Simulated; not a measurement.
# 1T-GeClI bilayer (AA) in a perpendicular field, part 2 of 3

Aim: how the 1T-GeClI bilayer (AA) screens a field along its normal, and what the field does to its bands. A positive field points along +c.

Plane-wave DFT, PBE-D3(BJ), built-in PAW (the session's first sound run).

So far. Step 2 (Relaxing the slab): The lattice constant a goes from 3.684 to 4.069 Å.

## 3. Single point, field 0

A sawtooth potential applies the field, turning back in the middle of the vacuum. With the dipole correction the typed value is the field outside the slab. The induced dipole is small, so the SCF threshold is tight.

The cell differs from the one that the last finished run ended in (c 46.602 → 27.573 Å).

Input file input.yaml:

```yaml
crystal:
  lattice:
    - [4.0688086431, 0.0, 0.0]
    - [-2.0344043215, 3.523691648, 0.0]
    - [0.0, 0.0, 27.5731129745]
  atoms:
    - { symbol: I, position: [0.6666666667, 0.3333333333, 0.3264049296] }
    - { symbol: Ge, position: [0.0, 0.0, 0.3932920747] }
    - { symbol: Cl, position: [0.3333333333, 0.6666666667, 0.4421957788] }
    - { symbol: I, position: [0.6666666667, 0.3333333333, 0.5575188517] }
    - { symbol: Ge, position: [0.0, 0.0, 0.6243989412] }
    - { symbol: Cl, position: [0.3333333333, 0.6666666667, 0.6735950704] }
kpoints:
  mp_grid: { grid: [18, 18, 1] }
  band_path:
    path: [[0, 0, 0], [0.5, 0, 0], [0.33333333, 0.33333333, 0], [0, 0, 0]]
    npoints: 16
hamiltonian:
  xc: pbe
  dispersion: d3bj
scf:
  occupations: { method: fermi_dirac, width: 0.02585 }
  convergence: { dr2_threshold: 1.0e-10 }
efield:
  axis: 3
  dipole_correction: true
  ramp_position: 0.97
  ramp_width: 0.06
  amplitude: 0
output:
  dos: { projected: true, e_range: [-6, 5] }
  bader: true
  write_potential: true
  write_density: true
  volumetric_format: npy
  elf: true
```

On the command line:

```console
$ dft run input.yaml --threads 4 --pin off --max-ram 6144MiB --backend cpu --events-out ev --progress --plain --runs-dir out
```

Numbers of over 12 decimals in the logs are rounded to 6 here.

Output:

```text
[...]
Crystal: 6 atoms, lattice volume = 395.322 Å³
Basis set: ecut = 420 eV, 7701 PW (Γ)
Bands: 46, of which v1, the nominal top of the filled ones, is band 38 counted from 1 (37 counted from 0)
Symmetry: 6 space group operations
[...]
k-points: 37 of 324 (time reversal used)
[...]
SCF iter   1: F=—  HF=-25779.326522 eV  |F-HF|=—  |Δ(HF+E_count)|=         —  Δρ=1.22e-3  dr2=5.38e-2  ethr=1.77e-3  p=-0.043 e·Å  D=-1.96e-2 V/Å  ΔV_dip=0.54 eV  dr2_dipole=2.67e-2  V_vac-E_F(+/−)=5.52/4.98 eV  ⟨swp⟩=13.2  Hψ=8832  notcnv=0  defer=4
efield: sawtooth ramp at fractional position 0.9700 (set: `efield.ramp_position`, or a place that a band, a saddle search or an elastic batch's reference lends), width 0.0600; the density the first Hamiltonian is built on has a dipole p = -0.043 e·Å; the dipole correction subtracts the counter field D = -1.96e-2 V/Å, which shifts the + side's vacuum level by +0.54 eV against the − side's; the planar-averaged density in the ramp window peaks in size at 4.7e-6 e/Å³
[...]
SCF iter   2: F=—  HF=-25779.320033 eV  |F-HF|=—  |Δ(HF+E_count)|=   6.49e-3  Δρ=1.42e-3  dr2=3.96e-2  ethr=7.08e-5  p=-0.118 e·Å  D=-5.41e-2 V/Å  ΔV_dip=1.49 eV  dr2_dipole=1.02e-2  V_vac-E_F(+/−)=5.93/4.44 eV  ⟨swp⟩=4.5  Hψ=3370  notcnv=0  defer=74
[...]
SCF iter  13: F=-25779.313567 eV  HF=-25779.313567 eV  |F-HF|=9.46e-11  |Δ(HF+E_count)|=  3.64e-11  Δρ=4.94e-8  dr2=1.20e-11  ethr=1.00e-12  p=-0.109 e·Å  D=-5.01e-2 V/Å  ΔV_dip=1.38 eV  dr2_dipole=5.78e-14  V_vac-E_F(+/−)=5.80/4.42 eV  ⟨swp⟩=12.6  Hψ=5270  notcnv=0
SCF 1 converged in 13 iterations: F = -25779.313567 eV  dr2 = 1.20e-11
[...]
NSCF: frozen V_eff on 49 k-points
efield: sawtooth ramp at fractional position 0.9700 (kept from the solve that this one continues, or follows in the run), width 0.0600; the density the first Hamiltonian is built on has a dipole p = -0.109 e·Å; the dipole correction subtracts the counter field D = -5.01e-2 V/Å, which shifts the + side's vacuum level by +1.38 eV against the − side's; the planar-averaged density in the ramp window peaks in size at 4.3e-6 e/Å³
[...]
SCF converged after 13 iterations
Free energy (F): -25779.313567 eV
[...]
Internal energy: -25779.313567 eV  (E = F + TS)
E sigma→0 (E₀):  -25779.313567 eV
Fermi energy:    -0.048889 eV
Dipole field:    D = -0.050088 V/Å  (p = -0.109426 e·Å, saw-weighted, corrected)
Work function:   Φ+ = 5.7993 eV   Φ− = 4.4182 eV
Levels:          The Fermi level and band energies are counted from a zero that moves with the ramp; work functions are not
[...]
--- Band table (eV; the first three rows and the last of 37) ---
  k-point 0: bands = [... 34 lower, -2.0623, -1.4543, -1.4036, -1.4036, 0.8790, 1.5887, 1.7307, 1.7307, ... 4 higher]
  k-point 1: bands = [... 34 lower, -2.0581, -1.6251, -1.4263, -1.3004, 0.9982, 1.6641, 1.7552, 1.7702, ... 4 higher]
  k-point 2: bands = [... 34 lower, -2.1134, -1.7945, -1.4894, -1.1836, 1.1799, 1.7954, 1.8683, 1.8783, ... 4 higher]
  k-point 36: bands = [... 34 lower, -2.6221, -2.3222, -1.8851, -1.1718, 2.0584, 2.7412, 2.7990, 2.8585, ... 4 higher]
--- Bader charges: 6 sites ---
  site symbol  charge [e]  shift [e]
     0      I     -0.3604     0.0000
     1     Ge      0.9340     0.0001
     2     Cl     -0.5837     0.0001
     3      I     -0.3495     0.0000
     4     Ge      0.9350     0.0001
     5     Cl     -0.5753     0.0001
  estimated error of the sums over rays = 2.1e-4 e
```

It took 24 s on 4 threads of Intel Xeon Platinum 8559C (Emerald Rapids), shared host; peak memory 1.2 GiB.

Numbers from this step:

```
gap on the k-mesh                  : 1.947 eV
dipole along the normal            : -0.1094 e·Å
gap along the path                 : 1.937 eV
smallest direct gap along the path : 2.272 eV
step between the vacuum levels     : 1.381 eV
ionisation energy, upper face      : 6.809 eV
electron affinity, upper face      : 4.871 eV
ionisation energy, lower face      : 5.428 eV
gap, the smaller of path and mesh  : 1.937 eV
```

Running mean over a fixed 2.7 Å (it still follows the layers) of the planar mean; the ramp of the sawtooth is left out. Table of electron's electrostatic potential energy less the Fermi level by z:

| z (Å) | electron's electrostatic potential energy less the Fermi level (eV) |
| --- | --- |
| 4 | 4.42 |
| 5 | 4.42 |
| 6 | 4.37 |
| 7 | 3.45 |
| 8 | 1.04 |
| 9 | -1.48 |
| 10 | -3.45 |
| 11 | -4.15 |
| 12 | -2.64 |
| 13 | 0.607 |
| 14 | 1.81 |
| 15 | 0.0592 |
| 16 | -2.38 |
| 17 | -3.23 |
| 18 | -3.03 |
| 19 | 0.417 |
| 20 | 3.86 |
| 21 | 5.70 |
| 22 | 5.80 |
| 23 | 5.80 |
| 24 | 5.80 |

The density of states has structure finer than the step of the table below, so its rows give means over 0.2 eV, whole bins alone (the curve runs from -6 to 2.9 eV). Peaks (eV: height): -3.46: 23.2, -3.35: 12.7, -2.44: 10.6, -2.28: 16.2, -1.73: 14.4, 2.41: 13.9, 2.77: 25.0.

Density of states against energy, zero at the Fermi level of the run, which the smearing sets inside the gap; means over each step:

energy (eV), density of states (states/eV a cell) and a bar:
```
     -5.8        0.0 
     -5.6        0.9 ###
     -5.4        3.2 ##########
     -5.2        2.0 ######
     -5.0        2.9 #########
     -4.8        4.3 #############
     -4.6        6.7 ####################
     -4.4        5.8 #################
     -4.2        7.3 ######################
     -4.0        5.4 ################
     -3.8        5.2 ################
     -3.6        4.5 ##############
     -3.4        9.0 ###########################
     -3.2        7.2 ######################
     -3.0        5.4 ################
     -2.8        3.4 ##########
     -2.6        5.3 ################
     -2.4        8.0 ########################
     -2.2        7.5 ######################
     -2.0        5.2 ###############
     -1.8        7.5 ######################
     -1.6        3.0 #########
     -1.4        2.4 #######
     -1.2        4.4 #############
     -1.0        2.3 #######
     -0.8        0.0 
     -0.6        0.0 
     -0.4        0.0 
     -0.2        0.0 
      0.0        0.0 
      0.2        0.0 
      0.4        0.0 
      0.6        0.0 
      0.8        0.0 
      1.0        0.2 
      1.2        0.8 ##
      1.4        1.8 #####
      1.6        2.1 ######
      1.8        3.4 ##########
      2.0        4.7 ##############
      2.2        5.1 ###############
      2.4        7.1 #####################
      2.6        6.9 #####################
      2.8       10.1 ##############################
```

Projected DOS per atom over height of the atomic layer and energy from the Fermi level. Layers: I Ge Cl I Ge Cl from below.

Ten even steps from '0' (0.00 states/eV) to '9' (3.19 states/eV), each cell a mean:
```
292171
181040
160020
040000
000000
000000
000000
000000
000000
000211
000412
423501
411803
501604
904102
503217
103126
217124
126223
114000
223000
000000
```
Columns: height of the atomic layer (Å) from 9 to 18.6 (not evenly spaced); rows upwards: energy from the Fermi level (eV) from -5.96 to 2.86.

Electronic bands along the path, in eV, zero at the Fermi level of the run, which the smearing sets inside the gap:

```csv
point,band 35,band 36,band 37,band 38,band 39,band 40,band 41,band 42
Γ,-2.01,-1.41,-1.35,-1.35,0.93,1.64,1.78,1.78
halfway,-2.35,-1.83,-1.69,-1.13,1.32,2.07,2.31,2.60
M,-2.61,-2.24,-1.96,-1.73,1.67,2.40,2.62,2.70
halfway,-2.45,-2.36,-1.92,-1.30,2.19,2.40,2.74,2.96
K,-2.57,-2.27,-1.84,-1.12,2.11,2.79,2.85,2.91
halfway,-2.33,-2.04,-1.69,-1.02,1.74,2.14,2.42,2.68
Γ,-2.01,-1.41,-1.35,-1.35,0.93,1.64,1.78,1.78
```

Electrostatic potential energy in the ca plane at fractional y = 0.000, with atoms of Ge within 0.2 Å of it. With pseudopotentials it is smooth inside the atoms' cores, unlike the true potential.

Ten even steps from '0' (-34 eV) to '9' (5 eV), each cell a mean:
```
99999999999999999740001689999999998620003799
99999999999999999863114799999999999751126899
99999999999999999887667899999999999886678999
99999999999999888888888999999999888998889999
99999999999999877899999999999998878899999999
99999999999998877899999999999998778899999999
99999999999999888899999999999998888999999999
99999999999999988888778999999999989888788999
99999999999999999875346899999999999864357899
99999999999999999851002789999999998730014899
99999999999999999730000589999999998610003799
```
Columns run along c (16.0 Å, from fractional 0.13 to 0.71 of the cell; values clipped at the 3rd and 97th percentile), rows up along a (4.1 Å). Atoms in or near the plane, at fractional coordinates: Ge at (0.39, 0.00), Ge at (0.62, 0.00).

ELF in the ca plane at fractional y = 0.000, with atoms of Ge within 0.2 Å of it. It is the smooth field of the valence electrons, not physical close to the nuclei.

Values, 6 rows by 16 columns, each cell a mean:
```
0.00 0.00 0.00 0.00 0.04 0.10 0.31 0.22 0.36 0.04 0.01 0.08 0.20 0.29 0.33 0.15
0.00 0.00 0.00 0.04 0.30 0.54 0.38 0.33 0.27 0.20 0.06 0.48 0.46 0.33 0.29 0.27
0.00 0.00 0.01 0.12 0.59 0.73 0.56 0.11 0.52 0.51 0.13 0.71 0.69 0.21 0.31 0.67
0.00 0.00 0.00 0.10 0.54 0.73 0.52 0.14 0.44 0.45 0.12 0.69 0.66 0.21 0.27 0.60
0.00 0.00 0.00 0.02 0.19 0.39 0.34 0.38 0.27 0.11 0.04 0.34 0.35 0.37 0.33 0.17
0.00 0.00 0.00 0.00 0.02 0.06 0.31 0.13 0.38 0.04 0.01 0.04 0.19 0.24 0.30 0.17
```
Columns run along c (16.0 Å, from fractional 0.13 to 0.71 of the cell), rows up along a (4.1 Å). Atoms in or near the plane, at fractional coordinates: Ge at (0.39, 0.00), Ge at (0.62, 0.00).

Valence density in the ca plane at fractional y = 0.000, with atoms of Ge within 0.2 Å of it. It is the smooth field of the valence electrons, not physical close to the nuclei.

Values in e/Å³, 6 rows by 16 columns, each cell a mean:
```
 0  0  0  0  0  0  0  0  2  6  0  0  0  0  0  8
 0  0  0  0  0  0  0  0  0  0  0  0  0  0  0  0
 0  0  0  0  0  0  0  0  0  0  0  0  0  0  0  0
 0  0  0  0  0  0  0  0  0  0  0  0  0  0  0  0
 0  0  0  0  0  0  0  0  0  1  0  0  0  0  0  1
 0  0  0  0  0  0  0  0  4 13  0  0  0  0  0 16
```
Columns run along c (16.0 Å, from fractional 0.07 to 0.65 of the cell), rows up along a (4.1 Å). Atoms in or near the plane, at fractional coordinates: Ge at (0.39, 0.00), Ge at (0.62, 0.00).

The gap is 1.94 eV, with the valence edge 6.81 eV and the conduction edge 4.87 eV under the upper vacuum level. Spin-orbit coupling, left out in this run, matters for the bands of elements this heavy.

## 4. Atoms held, field 0.05 V/Å

input.yaml, as its differences from that of step 3:

```diff
@@ -28,6 +28,4 @@
   ramp_width: 0.06
-  amplitude: 0
+  amplitude: 0.05
 output:
-  dos: { projected: true, e_range: [-6, 5] }
-  bader: true
   write_potential: true
@@ -35,2 +33 @@
   volumetric_format: npy
-  elf: true
```

Output:

```text
[...]
Crystal: 6 atoms, lattice volume = 395.322 Å³
Basis set: ecut = 420 eV, 7701 PW (Γ)
Bands: 46, of which v1, the nominal top of the filled ones, is band 38 counted from 1 (37 counted from 0)
Symmetry: 6 space group operations
[...]
k-points: 37 of 324 (time reversal used)
[...]
k-point 0: bands = [... 34 lower, -2.1116, -1.4365, -1.3801, -1.3801, 0.8350, 1.6168, 1.6871, 1.6871, ... 4 higher]
  k-point 1: bands = [... 34 lower, -2.0972, -1.6099, -1.4027, -1.2774, 0.9544, 1.6511, 1.7265, 1.7521, ... 4 higher]
  k-point 2: bands = [... 34 lower, -2.1184, -1.8144, -1.4656, -1.1583, 1.1370, 1.7552, 1.8346, 1.8919, ... 4 higher]
  k-point 36: bands = [... 34 lower, -2.5947, -2.3009, -1.9275, -1.1446, 2.0167, 2.6965, 2.7575, 2.8824, ... 4 higher]
[key lines of the parts left out:]
SCF converged after 14 iterations
Free energy (F): -25779.309071 eV
Fermi energy:    -0.057165 eV
Dipole field:    D = -0.032229 V/Å  (p = -0.070410 e·Å, saw-weighted, corrected)
```

Elapsed: 18 s, on 4 threads; peak memory 1.2 GiB.

The dipole is -0.0704 e·Å, 0.0390 e·Å from its value without field, and the gap 1.866 eV.

## 5. Atoms held, field -0.05 V/Å

input.yaml, as its differences from that of step 4:

```diff
@@ -28,3 +28,3 @@
   ramp_width: 0.06
-  amplitude: 0.05
+  amplitude: -0.05
 output:
```

Output:

```text
[...]
Crystal: 6 atoms, lattice volume = 395.322 Å³
Basis set: ecut = 420 eV, 7701 PW (Γ)
Bands: 46, of which v1, the nominal top of the filled ones, is band 38 counted from 1 (37 counted from 0)
Symmetry: 6 space group operations
[...]
k-points: 37 of 324 (time reversal used)
[...]
k-point 0: bands = [... 34 lower, -2.0131, -1.4715, -1.4274, -1.4274, 0.9228, 1.5605, 1.7742, 1.7742, ... 4 higher]
  k-point 1: bands = [... 34 lower, -2.0197, -1.6388, -1.4502, -1.3232, 1.0419, 1.6523, 1.7827, 1.8137, ... 4 higher]
  k-point 2: bands = [... 34 lower, -2.1008, -1.7690, -1.5135, -1.2088, 1.2226, 1.8114, 1.8684, 1.9218, ... 4 higher]
  k-point 36: bands = [... 34 lower, -2.6491, -2.3430, -1.8431, -1.1988, 2.0993, 2.7858, 2.8351, 2.8394, ... 4 higher]
[key lines of the parts left out:]
SCF converged after 14 iterations
Free energy (F): -25779.320013 eV
Fermi energy:    -0.040793 eV
Dipole field:    D = -0.067937 V/Å  (p = -0.148420 e·Å, saw-weighted, corrected)
```

Run time: 18 s. Hardware: 4 threads; peak memory 1.2 GiB.

The dipole is -0.148 e·Å, -0.0390 e·Å from its value without field, and the gap 2.009 eV.

## 6. Single point, field 0.1 V/Å

input.yaml, as its differences from that of step 5:

```diff
@@ -28,3 +28,3 @@
   ramp_width: 0.06
-  amplitude: -0.05
+  amplitude: 0.1
 output:
```

Output:

```text
[...]
Crystal: 6 atoms, lattice volume = 395.322 Å³
Basis set: ecut = 420 eV, 7701 PW (Γ)
Bands: 46, of which v1, the nominal top of the filled ones, is band 38 counted from 1 (37 counted from 0)
Symmetry: 6 space group operations
[...]
k-points: 37 of 324 (time reversal used)
[...]
k-point 0: bands = [... 34 lower, -2.1608, -1.4183, -1.3569, -1.3569, 0.7909, 1.6434, 1.6434, 1.6447, ... 4 higher]
  k-point 1: bands = [... 34 lower, -2.1363, -1.5938, -1.3794, -1.2543, 0.9104, 1.6182, 1.6829, 1.7688, ... 4 higher]
  k-point 2: bands = [... 34 lower, -2.1294, -1.8281, -1.4421, -1.1331, 1.0940, 1.7109, 1.7909, 1.9191, ... 4 higher]
  k-point 36: bands = [... 34 lower, -2.5669, -2.2793, -1.9702, -1.1174, 1.9743, 2.6519, 2.7152, 2.9066, ... 4 higher]
[key lines of the parts left out:]
SCF converged after 14 iterations
Free energy (F): -25779.306527 eV
Fermi energy:    -0.065623 eV
Dipole field:    D = -0.014354 V/Å  (p = -0.031358 e·Å, saw-weighted, corrected)
```

Elapsed: 19 s, on 4 threads; peak memory 1.2 GiB; 73 s of CPU time.

The dipole is -0.0314 e·Å, 0.0781 e·Å from its value without field, and the gap 1.794 eV.

## 7. Single point, field 0.2 V/Å

input.yaml, as its differences from that of step 6:

```diff
@@ -28,3 +28,3 @@
   ramp_width: 0.06
-  amplitude: 0.1
+  amplitude: 0.2
 output:
```

Output:

```text
[...]
Crystal: 6 atoms, lattice volume = 395.322 Å³
Basis set: ecut = 420 eV, 7701 PW (Γ)
Bands: 46, of which v1, the nominal top of the filled ones, is band 38 counted from 1 (37 counted from 0)
Symmetry: 6 space group operations
[...]
k-points: 37 of 324 (time reversal used)
[...]
k-point 0: bands = [... 34 lower, -2.2594, -1.3807, -1.3114, -1.3114, 0.7022, 1.5560, 1.5560, 1.6998, ... 4 higher]
  k-point 1: bands = [... 34 lower, -2.2100, -1.5596, -1.3337, -1.2081, 0.8220, 1.5363, 1.5955, 1.8173, ... 4 higher]
  k-point 2: bands = [... 34 lower, -2.1679, -1.8365, -1.3960, -1.0830, 1.0076, 1.6194, 1.7034, 1.9749, ... 4 higher]
  k-point 36: bands = [... 34 lower, -2.5108, -2.2359, -2.0562, -1.0634, 1.8881, 2.5624, 2.6290, 2.9553, ... 4 higher]
[key lines of the parts left out:]
SCF converged after 14 iterations
Free energy (F): -25779.307301 eV
Fermi energy:    -0.083059 eV
Dipole field:    D = 0.021448 V/Å  (p = 0.046857 e·Å, saw-weighted, corrected)
```

Run time: 19 s. Hardware: 4 threads; peak memory 1.2 GiB.

The dipole is 0.0469 e·Å, 0.156 e·Å from its value without field, and the gap 1.651 eV.

## 8. Single point, field 0.3 V/Å

input.yaml, as its differences from that of step 7:

```diff
@@ -28,4 +28,6 @@
   ramp_width: 0.06
-  amplitude: 0.2
+  amplitude: 0.3
 output:
+  dos: { projected: true, e_range: [-6, 5] }
+  bader: true
   write_potential: true
@@ -33 +35,2 @@
   volumetric_format: npy
+  elf: true
```

Output:

```text
[...]
Crystal: 6 atoms, lattice volume = 395.322 Å³
Basis set: ecut = 420 eV, 7701 PW (Γ)
Bands: 46, of which v1, the nominal top of the filled ones, is band 38 counted from 1 (37 counted from 0)
Symmetry: 6 space group operations
[...]
k-points: 37 of 324 (time reversal used)
[...]
k-point 36: bands = [... 34 lower, -2.4547, -2.1926, -2.1427, -1.0100, 1.8006, 2.4730, 2.5412, 3.0040, ... 4 higher]
--- Bader charges: 6 sites ---
  site symbol  charge [e]  shift [e]
     0      I     -0.3781     0.0000
     1     Ge      0.9375     0.0001
     2     Cl     -0.5748     0.0001
     3      I     -0.3621     0.0000
     4     Ge      0.9394     0.0001
     5     Cl     -0.5618     0.0001
  estimated error of the sums over rays = 2.4e-4 e
[key lines of the parts left out:]
SCF converged after 14 iterations
Free energy (F): -25779.315904 eV
Fermi energy:    -0.101196 eV
Dipole field:    D = 0.057328 V/Å  (p = 0.125245 e·Å, saw-weighted, corrected)
```

It took 27 s on 4 threads; peak memory 1.2 GiB.

The dipole is 0.125 e·Å, 0.235 e·Å from its value without field, and the gap 1.509 eV.

[end of part 2 of 3]

[Logs are printed without paths, hosts, clocks, repeated set-up lines and the standing remarks that a program may print on its own settings, such as how far it seeks lower states.]

[Hosts, paths, dates, database ids (printed as entryN), source tags and the programs' standing remarks are cut or masked in the printed files.]

[Maps of the electrostatic potential energy from the program leave out the sawtooth potential of an applied field or a dipole correction, so their vacuum need not be flat; planar profiles and work functions include it.]

[The density of states shown here was stored with 400 of the rows of the run's finer table, so its peaks can read low, often by over a quarter, or be missed, and its means over a window can be off by a tenth or more.]
